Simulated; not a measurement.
# What NaGeH3 (model cell, started as cubic perovskite with Ge in the octahedra) distorts into, part 2 of 3

Wanted: the energy along a soft mode of NaGeH3 (model cell, started as cubic perovskite with Ge in the octahedra) and the structure at the end.

DFT PBE, scalar-relativistic, plane waves, PAW.

So far, highest frequency on the path or at a solved wavevector (cm⁻¹): step 2 (phonons on a q mesh) 1145. Also lowest frequency on the path (cm⁻¹): step 2 -1413.

The structure was built from a prototype and need not be the compound's stable phase.

### 4. The mode frozen in, largest atomic shift 0.32 Å

The atoms are moved along the unstable eigenvector, the largest shift by 0.32 Å, with the cell fixed.

Input file input.yaml:

```yaml
crystal:
  lattice:
    - [3.9232438297, 0.0, 0.0]
    - [0.0, 3.9232438297, 0.0]
    - [0.0, 0.0, 7.8464876594]
  atoms:
    - { symbol: Na, position: [0.0, 0.0, 0.5] }
    - { symbol: Na, position: [0.0, 0.0, 0.0] }
    - { symbol: Ge, position: [0.4990664506, 0.500294493, 0.25] }
    - { symbol: Ge, position: [0.5009335494, 0.499705507, 0.75] }
    - { symbol: H, position: [0.5, 0.5, 0.0] }
    - { symbol: H, position: [0.5, 0.5, 0.5] }
    - { symbol: H, position: [0.4995541588, -0.0257301114, 0.25] }
    - { symbol: H, position: [0.5004458412, 0.0257301114, 0.75] }
    - { symbol: H, position: [0.081565036, 0.5001406429, 0.25] }
    - { symbol: H, position: [-0.081565036, 0.4998593571, 0.75] }
kpoints:
  mp_grid: { grid: [10, 10, 6] }
hamiltonian:
  xc: pbe
scf:
  occupations: { method: methfessel_paxton, width: 0.2 }
output:
  forces: true
  stress: true
  eigenvalues: true
```

Started as:

```sh
$ dft run input.yaml --threads 8 --pin off --max-ram 14336MiB --backend cpu --events-out ev --progress --plain --runs-dir out
```

Numbers of over 12 decimals in the logs are rounded to 6 here.

The program printed:

```text
[...]
Crystal: 10 atoms, lattice volume = 120.772 Å³
Basis set: ecut = 420 eV, 2355 PW (Γ), exchange–correlation on 54×54×108 points (8 copies of the dense FFT grid, shifted against one another)
Bands: 36, of which v1, the nominal top of the filled ones, is band 26 counted from 1 (25 counted from 0)
Symmetry: 4 space group operations
[...]
k-points: 208 of 600
[...]
k-point 0: bands = [... 22 lower, 2.5149, 2.6872, 5.1167, 5.3525, 5.6666, 5.9908, 6.3102, 6.9877, ... 6 higher]
  k-point 1: bands = [... 22 lower, 2.4547, 2.5052, 5.1405, 5.3138, 5.6833, 6.0042, 6.3706, 7.2118, ... 6 higher]
  k-point 2: bands = [... 22 lower, 2.4141, 2.4790, 5.2007, 5.2944, 5.7354, 5.9275, 6.4305, 6.8511, ... 6 higher]
  k-point 207: bands = [... 22 lower, -0.4621, -0.4621, 1.9886, 1.9886, 6.5371, 6.5371, 8.5703, 8.5703, ... 6 higher]
[key lines of the parts left out:]
SCF converged after 6 iterations
Free energy (F): -11656.605954 eV
Fermi energy:    5.602165 eV
P = ⅓ Tr σ = 1.6766 GPa (16.766 kbar)
```

Wall time 4.6 s (8 threads of Arm Neoverse V2, shared host); peak memory 0.95 GiB.

This step gave:

| Property | Result |
| --- | --- |
| pressure | 1.677 GPa |
| energy from the undistorted cell | -28.20 meV/atom |

The energy, extrapolated to zero smearing, is -28.20 meV/atom against the undistorted cell.

The run ends at a pressure of 1.68 GPa, with forces up to 0.53 eV/Å.

### 5. Energy along the mode, all amplitudes (two of the runs are shown above)

An imaginary frequency means negative curvature, so the energy should fall and then rise again as anharmonic terms take over.

Numbers from this step:

```
depth at the lowest point sampled  : 28.20 meV/atom
largest atomic shift at that point : 0.32 Å
```

Table of energy from the parent by largest atomic shift:

```tsv
largest atomic shift (Å)	energy from the parent (meV/atom)
0.000	0
0.040	-1.24
0.080	-4.46
0.140	-11.2
0.220	-21.0
0.320	-28.2
0.450	-13.4
0.600	78.2
```

Displacement at unit largest shift by atom:

```tsv
atom	x (Å)	y (Å)	z (Å)	size
Na1	0.00	0.00	0.00	0.00
Na2	0.00	0.00	0.00	0.00
Ge3	-0.01	0.00	0.00	0.01
Ge4	0.01	0.00	0.00	0.01
H5	0.00	0.00	0.00	0.00
H6	0.00	0.00	0.00	0.00
H7	-0.01	-0.32	0.00	0.32
H8	0.01	0.32	0.00	0.32
H9	1.00	0.00	0.00	1.00
H10	-1.00	0.00	0.00	1.00
```

The lowest of the steps tried is at 0.32 Å, 28.2 meV/atom below the parent; the bottom of the well need not coincide with a step.

### 6. Relaxing from the distorted cell

Starting from the lowest point found, all atoms and the cell are let go, so that strain and other modes of the same symmetry can join in.

Edit input.yaml of step 4 so:

```diff
@@ -26 +26,6 @@
   eigenvalues: true
+relax:
+  adjacent_minimum: "off"
+  f_tol: 0.002
+  max_steps: 120
+  cell: { stress_tol: 0.03 }
```

The program printed:

```text
[...]
Crystal: 10 atoms, lattice volume = 120.772 Å³
Basis set: ecut = 420 eV, 2355 PW (Γ), exchange–correlation on 54×54×108 points (8 copies of the dense FFT grid, shifted against one another)
Bands: 36, of which v1, the nominal top of the filled ones, is band 26 counted from 1 (25 counted from 0)
Symmetry: 4 space group operations
[...]
k-points: 208 of 600
[...]
SCF iter   1: F=—  HF=-11656.614921 eV  |F-HF|=—  |Δ(HF+E_count)|=         —  Δρ=3.56e-3  dr2=2.48e-2  ethr=1.77e-3  ⟨swp⟩=5.7  Hψ=29515  notcnv=0
[...]
SCF iter   6: F=-11656.605954 eV  HF=-11656.605954 eV  |F-HF|=3.44e-8  |Δ(HF+E_count)|=   3.42e-7  S|Δr|=    0.00e0  Δρ=4.36e-6  dr2=1.55e-8  ethr=1.92e-10  ⟨swp⟩=9.2  Hψ=31787  notcnv=0
SCF 1 converged in 6 iterations: F = -11656.605954 eV  dr2 = 1.55e-8
[...]
relax step   1: F+E_penalty+E_count = -11656.60595389 eV  Δ(F+E_penalty+E_count) = +0.000e0 eV  max|allowed force component| = 4.617e-1 eV/Å  Δτ_max = 0.0000 Å  P = +1.677 GPa  Ω = 120.772 Å³  (6 SCF iters, dr2 threshold 1.00e-7 eV, accepted)
Crystal: 10 atoms, lattice volume = 127.870 Å³
Basis set: ecut = 420 eV, 2503 PW (Γ), exchange–correlation on 54×54×108 points (8 copies of the dense FFT grid, shifted against one another)
[...]
SCF iter   7: F=-11656.821074 eV  HF=-11656.821075 eV  |F-HF|=1.54e-7  |Δ(HF+E_count)|=   1.63e-6  S|Δr|=    0.00e0  Δρ=2.20e-5  dr2=9.54e-7  ethr=1.92e-9  ⟨swp⟩=3.6  Hψ=29508  notcnv=0
SCF 2 converged in 7 iterations: F = -11656.821074 eV  dr2 = 9.54e-7
relax step   2: F+E_penalty+E_count = -11656.82107441 eV  Δ(F+E_penalty+E_count) = -2.151e-1 eV  max|allowed force component| = 5.613e-1 eV/Å  Δτ_max = 0.1647 Å  P = +0.022 GPa  Ω = 127.870 Å³  energy of the carried Pulay correction = -4.435e-3 eV  (7 SCF iters, dr2 threshold 1.00e-6 eV, accepted)
Crystal: 10 atoms, lattice volume = 131.138 Å³
Basis set: ecut = 420 eV, 2549 PW (Γ), exchange–correlation on 54×54×108 points (8 copies of the dense FFT grid, shifted against one another)
[...]
SCF iter   8: F=-11656.930614 eV  HF=-11656.930614 eV  |F-HF|=1.76e-7  |Δ(HF+E_count)|=   4.98e-7  S|Δr|=    0.00e0  Δρ=9.63e-6  dr2=2.30e-7  ethr=1.92e-9  ⟨swp⟩=6.0  Hψ=28102  notcnv=0
SCF 3 converged in 8 iterations: F = -11656.930614 eV  dr2 = 2.30e-7
relax step   3: F+E_penalty+E_count = -11656.93061377 eV  Δ(F+E_penalty+E_count) = -1.095e-1 eV  max|allowed force component| = 8.909e-1 eV/Å  Δτ_max = 0.1949 Å  P = +1.754 GPa  Ω = 131.138 Å³  energy of the carried Pulay correction = -6.393e-3 eV  (8 SCF iters, dr2 threshold 1.00e-6 eV, accepted)
[... from here on, the SCF cycles and remarks between the steps are left out ...]
relax step   4: F+E_penalty+E_count = -11657.09426880 eV  Δ(F+E_penalty+E_count) = -1.637e-1 eV  max|allowed force component| = 3.709e-1 eV/Å  Δτ_max = 0.1796 Å  P = -0.572 GPa  Ω = 137.397 Å³  energy of the carried Pulay correction = -1.000e-2 eV  (6 SCF iters, dr2 threshold 1.00e-6 eV, accepted)
relax step   5: F+E_penalty+E_count = -11657.19576696 eV  Δ(F+E_penalty+E_count) = -1.015e-1 eV  max|allowed force component| = 2.679e-1 eV/Å  Δτ_max = 0.0681 Å  P = -0.328 GPa  Ω = 136.437 Å³  energy of the carried Pulay correction = -9.462e-3 eV  (6 SCF iters, dr2 threshold 1.00e-6 eV, accepted)
relax step   6: F+E_penalty+E_count = -11657.29389142 eV  Δ(F+E_penalty+E_count) = -9.812e-2 eV  max|allowed force component| = 6.022e-2 eV/Å  Δτ_max = 0.0664 Å  P = +0.156 GPa  Ω = 134.991 Å³  energy of the carried Pulay correction = -8.637e-3 eV  (6 SCF iters, dr2 threshold 1.00e-6 eV, accepted)
relax step   7: F+E_penalty+E_count = -11657.32131820 eV  Δ(F+E_penalty+E_count) = -2.743e-2 eV  max|allowed force component| = 1.613e-1 eV/Å  Δτ_max = 0.0886 Å  P = +0.372 GPa  Ω = 133.316 Å³  energy of the carried Pulay correction = -7.670e-3 eV  (6 SCF iters, dr2 threshold 1.00e-6 eV, accepted)
relax step   8: F+E_penalty+E_count = -11657.33689971 eV  Δ(F+E_penalty+E_count) = -1.558e-2 eV  max|allowed force component| = 2.149e-2 eV/Å  Δτ_max = 0.0785 Å  P = +0.318 GPa  Ω = 133.016 Å³  energy of the carried Pulay correction = -7.495e-3 eV  (6 SCF iters, dr2 threshold 1.00e-6 eV, accepted)
relax step   9: F+E_penalty+E_count = -11657.33560336 eV  Δ(F+E_penalty+E_count) = +1.296e-3 eV  max|allowed force component| = 8.125e-2 eV/Å  Δτ_max = 0.0289 Å  P = -0.004 GPa  Ω = 134.426 Å³  energy of the carried Pulay correction = -8.312e-3 eV  (6 SCF iters, dr2 threshold 3.62e-7 eV, rejected (line search))
relax step  10: F+E_penalty+E_count = -11657.33744353 eV  Δ(F+E_penalty+E_count) = -5.438e-4 eV  max|allowed force component| = 2.249e-2 eV/Å  Δτ_max = 0.0043 Å  P = -0.041 GPa  Ω = 134.205 Å³  energy of the carried Pulay correction = -8.185e-3 eV  (9 SCF iters, accepted)
relax step  11: F+E_penalty+E_count = -11657.33757655 eV  Δ(F+E_penalty+E_count) = -1.330e-4 eV  max|allowed force component| = 8.397e-4 eV/Å  Δτ_max = 0.0064 Å  P = +0.000 GPa  Ω = 134.154 Å³  energy of the carried Pulay correction = -8.155e-3 eV  (5 SCF iters, dr2 threshold 3.16e-8 eV, accepted)
relax step  12: F+E_penalty+E_count = -11657.43579042 eV  Δ(F+E_penalty+E_count) = -9.821e-2 eV  max|allowed force component| = 6.307e-3 eV/Å  Δτ_max = 0.0000 Å  P = +0.873 GPa  Ω = 134.154 Å³  stress off target by 2.32e0 GPa  SCF on the basis re-selected at this cell (its energy is not comparable with the rows above)  (9 SCF iters)
relax step  13: F+E_penalty+E_count = -11657.48417489 eV  Δ(F+E_penalty+E_count) = -4.838e-2 eV  max|allowed force component| = 1.898e-2 eV/Å  Δτ_max = 0.0501 Å  P = +0.776 GPa  Ω = 136.174 Å³  energy of the carried Pulay correction = -1.229e-3 eV  (6 SCF iters, dr2 threshold 1.00e-6 eV, accepted)
relax step  14: F+E_penalty+E_count = -11657.52776394 eV  Δ(F+E_penalty+E_count) = -4.359e-2 eV  max|allowed force component| = 2.064e-2 eV/Å  Δτ_max = 0.0367 Å  P = +0.491 GPa  Ω = 140.890 Å³  energy of the carried Pulay correction = -4.563e-3 eV  (6 SCF iters, dr2 threshold 1.00e-6 eV, accepted)
relax step  15: F+E_penalty+E_count = -11657.54602775 eV  Δ(F+E_penalty+E_count) = -1.826e-2 eV  max|allowed force component| = 2.205e-2 eV/Å  Δτ_max = 0.0267 Å  P = +0.090 GPa  Ω = 145.907 Å³  energy of the carried Pulay correction = -8.892e-3 eV  (6 SCF iters, dr2 threshold 1.00e-6 eV, accepted)
relax step  16: F+E_penalty+E_count = -11657.54767948 eV  Δ(F+E_penalty+E_count) = -1.652e-3 eV  max|allowed force component| = 2.310e-2 eV/Å  Δτ_max = 0.0265 Å  P = -0.000 GPa  Ω = 148.073 Å³  energy of the carried Pulay correction = -1.106e-2 eV  (6 SCF iters, dr2 threshold 9.67e-8 eV, accepted)
relax step  17: F+E_penalty+E_count = -11657.54768807 eV  Δ(F+E_penalty+E_count) = -8.597e-6 eV  max|allowed force component| = 2.566e-2 eV/Å  Δτ_max = 0.0141 Å  P = +0.029 GPa  Ω = 148.226 Å³  energy of the carried Pulay correction = -1.122e-2 eV  (6 SCF iters, dr2 threshold 3.33e-8 eV, accepted)
relax step  18: F+E_penalty+E_count = -11657.54777814 eV  Δ(F+E_penalty+E_count) = -9.007e-5 eV  max|allowed force component| = 1.478e-3 eV/Å  Δτ_max = 0.0081 Å  P = -0.003 GPa  Ω = 148.383 Å³  energy of the carried Pulay correction = -1.138e-2 eV  (5 SCF iters, dr2 threshold 4.12e-8 eV, accepted)
relax step  19: F+E_penalty+E_count = -11657.54777269 eV  Δ(F+E_penalty+E_count) = +5.452e-6 eV  max|allowed force component| = 1.456e-3 eV/Å  Δτ_max = 0.0022 Å  P = +0.002 GPa  Ω = 148.396 Å³  energy of the carried Pulay correction = -1.140e-2 eV  (7 SCF iters, accepted)
relax step  20: F+E_penalty+E_count = -11657.57138154 eV  Δ(F+E_penalty+E_count) = -2.361e-2 eV  max|allowed force component| = 3.202e-3 eV/Å  Δτ_max = 0.0000 Å  P = +0.100 GPa  Ω = 148.396 Å³  stress off target by 3.78e-1 GPa  SCF on the basis re-selected at this cell (its energy is not comparable with the rows above)  (9 SCF iters)
relax step  21: F+E_penalty+E_count = -11657.57560102 eV  Δ(F+E_penalty+E_count) = -4.219e-3 eV  max|allowed force component| = 1.510e-2 eV/Å  Δτ_max = 0.0166 Å  P = +0.177 GPa  Ω = 150.324 Å³  energy of the carried Pulay correction = -1.038e-3 eV  (6 SCF iters, dr2 threshold 3.57e-7 eV, accepted)
relax step  22: F+E_penalty+E_count = -11657.57697697 eV  Δ(F+E_penalty+E_count) = -1.376e-3 eV  max|allowed force component| = 3.687e-2 eV/Å  Δτ_max = 0.0323 Å  P = +0.173 GPa  Ω = 153.724 Å³  energy of the carried Pulay correction = -3.081e-3 eV  (6 SCF iters, dr2 threshold 1.75e-7 eV, accepted)
relax step  23: F+E_penalty+E_count = -11657.57594392 eV  Δ(F+E_penalty+E_count) = +1.033e-3 eV  max|allowed force component| = 2.688e-2 eV/Å  Δτ_max = 0.0147 Å  P = -0.019 GPa  Ω = 155.717 Å³  energy of the carried Pulay correction = -4.419e-3 eV  (6 SCF iters, dr2 threshold 1.49e-7 eV, accepted)
relax step  24: F+E_penalty+E_count = -11657.57620136 eV  Δ(F+E_penalty+E_count) = -2.574e-4 eV  max|allowed force component| = 2.169e-2 eV/Å  Δτ_max = 0.0108 Å  P = -0.030 GPa  Ω = 155.866 Å³  energy of the carried Pulay correction = -4.524e-3 eV  (6 SCF iters, dr2 threshold 4.52e-8 eV, accepted)
relax step  25: F+E_penalty+E_count = -11657.57653894 eV  Δ(F+E_penalty+E_count) = -3.376e-4 eV  max|allowed force component| = 3.913e-4 eV/Å  Δτ_max = 0.0045 Å  P = -0.004 GPa  Ω = 155.573 Å³  energy of the carried Pulay correction = -4.319e-3 eV  (5 SCF iters, dr2 threshold 2.94e-8 eV, accepted)
relax step  26: F+E_penalty+E_count = -11657.58151623 eV  Δ(F+E_penalty+E_count) = -4.977e-3 eV  max|allowed force component| = 8.650e-4 eV/Å  Δτ_max = 0.0000 Å  P = -0.011 GPa  Ω = 155.573 Å³  stress off target by 3.00e-2 GPa  SCF on the basis re-selected at this cell (its energy is not comparable with the rows above)  (9 SCF iters)
relax step  27: F+E_penalty+E_count = -11657.58146766 eV  Δ(F+E_penalty+E_count) = +4.857e-5 eV  max|allowed force component| = 3.124e-4 eV/Å  Δτ_max = 0.0028 Å  P = +0.004 GPa  Ω = 155.854 Å³  energy of the carried Pulay correction = -1.393e-4 eV  (6 SCF iters, dr2 threshold 2.26e-9 eV, accepted)
relax step  28: F+E_penalty+E_count = -11657.58125154 eV  Δ(F+E_penalty+E_count) = +2.161e-4 eV  max|allowed force component| = 6.952e-4 eV/Å  Δτ_max = 0.0035 Å  P = +0.006 GPa  Ω = 156.372 Å³  energy of the carried Pulay correction = -4.010e-4 eV  (8 SCF iters, accepted)
[...]
SCF iter   6: F=-11657.581670 eV  HF=-11657.581670 eV  |F-HF|=1.27e-11  |Δ(HF+E_count)|=  1.89e-10  S|Δr|=    0.00e0  Δρ=4.40e-8  dr2=5.88e-12  ethr=1.00e-12  ⟨swp⟩=4.0  Hψ=20922  notcnv=0
SCF 29 converged in 6 iterations: F = -11657.581670 eV  dr2 = 5.88e-12
relax step  29: F+E_penalty+E_count = -11657.58167021 eV  Δ(F+E_penalty+E_count) = -4.187e-4 eV  max|allowed force component| = 6.930e-4 eV/Å  Δτ_max = 0.0000 Å  P = +0.005 GPa  Ω = 156.372 Å³  stress off target by 5.50e-3 GPa  SCF on the basis re-selected at this cell (its energy is not comparable with the rows above)  (6 SCF iters)
[...]
SCF converged after 6 iterations
[...]
Free energy (F): -11657.581670 eV
[...]
Internal energy: -11657.581784 eV  (E = F + TS)
E sigma→0 (E₀):  -11657.581699 eV
Entropy (-TS):   0.000113 eV (0.011 meV/atom)
Fermi energy:    3.451024 eV
[...]
--- Forces (eV/Å), atoms counted from 1 ---
  atom   1  Na     0.00000000    -0.00000000     0.00000000
  atom   2  Na     0.00000000    -0.00000000    -0.00000000
  atom   3  Ge    -0.00069305     0.00039986     0.00000000
  atom   4  Ge     0.00069305    -0.00039986     0.00000000
  atom   5  H      0.00000000     0.00000000     0.00000000
  atom   6  H     -0.00000000    -0.00000000     0.00000000
  atom   7  H      0.00012303     0.00033508     0.00000000
  atom   8  H     -0.00012303    -0.00033508     0.00000000
  atom   9  H      0.00018921     0.00005326     0.00000000
  atom  10  H     -0.00018921    -0.00005326     0.00000000
  max |Σ_I F_I| component: 1.08e-19 eV/Å
--- Stress (GPa, compression-positive) ---
        0.004985       0.000016       0.000000
        0.000016       0.005501       0.000000
        0.000000       0.000000       0.003548
  P = ⅓ Tr σ = 0.0047 GPa (0.047 kbar)
--- Band table (eV; the first three rows and the last of 208) ---
  k-point 0: bands = [... 22 lower, -0.3362, 0.4002, 1.0088, 2.8374, 3.9919, 4.3900, 5.4722, 6.0038, ... 6 higher]
  k-point 1: bands = [... 22 lower, -0.3491, 0.2243, 1.0412, 2.3064, 3.8215, 5.1354, 5.4260, 6.0087, ... 6 higher]
  k-point 2: bands = [... 22 lower, -0.3847, -0.3405, 1.1408, 1.6694, 3.9453, 4.6378, 6.0344, 6.1891, ... 6 higher]
  k-point 207: bands = [... 22 lower, -0.9991, -0.9991, 0.6751, 0.6751, 5.3694, 5.3694, 6.1989, 6.1989, ... 6 higher]
--- Relaxed structure (25 steps of the walk, 24 accepted, 4 SCFs on fresh bases) ---
  F+E_penalty+E_count = -11657.58167021 eV   max|allowed force component| = 6.930e-4 eV/Å   (the final SCF, on the basis selected at the relaxed cell)
  cell:  # Å, volume = 156.3716 Å³
    - [4.625733, 1.165755, 0.0]
    - [1.165755, 4.626021, 0.0]
    - [0.0, 0.0, 7.803071]
  atoms:
    - { symbol: Na, position: [5.001998390573706e-19, -1.0777786587424009e-18, 0.5] }
    - { symbol: Na, position: [5.001998390573706e-19, -1.0777786587424009e-18, 0] }
    - { symbol: Ge, position: [0.539311, 0.460650, 0.25] }
    - { symbol: Ge, position: [0.460689, 0.539350, 0.75] }
    - { symbol: H, position: [0.500000, 0.5, 0] }
    - { symbol: H, position: [0.500000, 0.5, 0.5] }
    - { symbol: H, position: [0.460099, -0.172355, 0.25] }
    - { symbol: H, position: [0.539901, 0.172355, 0.75] }
    - { symbol: H, position: [0.172311, 0.539765, 0.25] }
    - { symbol: H, position: [-0.172311, 0.460235, 0.75] }
```

Run time: 2.8 min. Hardware: 8 threads; peak memory 1.2 GiB; 22 min of CPU time.

Step by step (22 of 29):

```tsv
step	energy less that of the first step (eV)	largest force component (eV/Å)	pressure (GPa)	volume (Å³)
1	0.0000	0.4617	1.68	120.77
2	-0.2151	0.5613	0.02	127.87
4	-0.4883	0.3709	-0.57	137.40
5	-0.5898	0.2679	-0.33	136.44
6	-0.6879	0.0602	0.16	134.99
8	-0.7309	0.0215	0.32	133.02
9	-0.7296	0.0813	0.00	134.43
10	-0.7315	0.0225	-0.04	134.21
12*	-0.8298	0.0063	0.87	134.15
13	-0.8782	0.0190	0.78	136.17
14	-0.9218	0.0206	0.49	140.89
16	-0.9417	0.0231	0.00	148.07
17	-0.9417	0.0257	0.03	148.23
18	-0.9418	0.0015	0.00	148.38
20*	-0.9654	0.0032	0.10	148.40
21	-0.9696	0.0151	0.18	150.32
22	-0.9710	0.0369	0.17	153.72
24	-0.9702	0.0217	-0.03	155.87
25	-0.9706	0.0004	0.00	155.57
26*	-0.9756	0.0009	-0.01	155.57
28	-0.9753	0.0007	0.01	156.37
29*	-0.9757	0.0007	0.00	156.37
```

Relaxation steps marked * repeat the geometry before them on a plane-wave basis chosen anew for their cell, so energy and pressure can jump there. Other such steps can lie between the rows shown. Relaxation step 9 was tried and not accepted.

Forces are held to the 4 operations that the run works with; a distortion that breaks them can't arise in this run.

```tsv
cell as run	before	after	change
a (Å)	3.923	4.770	+21.6 %
b (Å)	3.923	4.771	+21.6 %
c (Å)	7.846	7.803	-0.6 %
γ (°)	90.00	61.71	-31.4 %
volume (Å³/atom)	12.08	15.64	+29.5 %
```

The atoms that moved most (Å, as changes of fractional coordinates times the final cell):

```tsv
atom	dx	dy	dz	length
H8	0.353	0.724	0.000	0.806
H7	-0.353	-0.724	0.000	0.806
H10	-0.466	-0.289	0.000	0.548
H9	0.466	0.289	0.000	0.548
Ge4	-0.140	0.136	0.000	0.195
Ge3	0.140	-0.136	0.000	0.195
```

This step gave:

* pressure: 0.004678 GPa
* volume per atom: 15.64 Å³
* gap on the k-mesh: 0.8475 eV

The distorted start has space group P2_1/m; the relaxation ends in Cmcm.

(Continued in part 3 of 3.)

[Logs are printed without paths, hosts, clocks, repeated set-up lines and the standing remarks that a program may print on its own settings, such as how far it seeks lower states.]

[Hosts, paths, dates, database ids (printed as entryN), source tags and the programs' standing remarks are cut or masked in the printed files.]
